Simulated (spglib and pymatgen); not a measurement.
## LiMg structure problem

Here is the system:

```yaml
crystal:
  lattice:
    - [5.02569, 0.00000, 0.00000]
    - [0.00000, 3.05239, 0.00000]
    - [0.00000, 0.00000, 5.38048]
  atoms:
    - { symbol: Li, position: [0.75000, 0.50000, 0.66562] }
    - { symbol: Li, position: [0.25000, 0.50000, 0.33438] }
    - { symbol: Mg, position: [0.75000, 0.00000, 0.17127] }
    - { symbol: Mg, position: [0.25000, 0.00000, 0.82873] }
```

Task: Determine the space group and list the independent atoms.

Result: Orthorhombic, point group mmm, Pearson symbol oP4; the primitive cell holds 4 atoms. Sites, in one of the equivalent choices of origin:

Space group Pmma (No. 51); a = 5.026 Å, b = 3.052 Å, c = 5.380 Å, α = β = γ = 90.00°

| atom | site | symmetry | x | y | z |
|---|---|---|---|---|---|
| Li | 2f | mm2 | 0.2500 | 0.5000 | 0.3344 |
| Mg | 2e | mm2 | 0.7500 | 0.0000 | 0.1713 |

Structure: Materials Project mp-1094675, relaxed with DFT. By spglib and pymatgen, symprec 0.01 Å.
